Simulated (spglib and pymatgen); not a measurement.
## Rb$_{2}$LiGaF$_{6}$: a form to analyse

Space group R-3m, hexagonal axes (No. 166); a = b = 5.9668 Å, c = 29.0365 Å, α = β = 90.00°, γ = 120.00°

| atom | site | symmetry | x | y | z |
|---|---|---|---|---|---|
| Rb | 6c | 3m | 0.0000 | 0.0000 | 0.2829 |
| Rb | 6c | 3m | 0.0000 | 0.0000 | 0.1276 |
| Li | 6c | 3m | 0.0000 | 0.0000 | 0.4040 |
| Ga | 3b | -3m | 0.0000 | 0.0000 | 0.5000 |
| Ga | 3a | -3m | 0.0000 | 0.0000 | 0.0000 |
| F | 18h | .m | 0.1552 | 0.3104 | 0.0380 |
| F | 18h | .m | 0.0388 | 0.5194 | 0.1261 |

Task: Which reflections appear in the electron diffraction pattern down [111]?

Result: one of each Friedel pair, out to 0.59 1/Å (kinematic intensities, thin crystal, no double diffraction; above 0.5 % of the strongest):

```csv
hkl,g (1/Å),d (Å),I (%)
0 1 -1,0.197,5.087,3.1
0 2 -2,0.393,2.544,30
3 -2 -1,0.513,1.949,2.2
3 -1 -2,0.517,1.936,1.4
3 -3 0,0.581,1.722,100
3 0 -3,0.590,1.696,2.9
0 3 -3,0.590,1.696,7.8
```

Structure: Materials Project mp-14638, relaxed with DFT. Worked out with spglib and pymatgen to 0.01 Å.
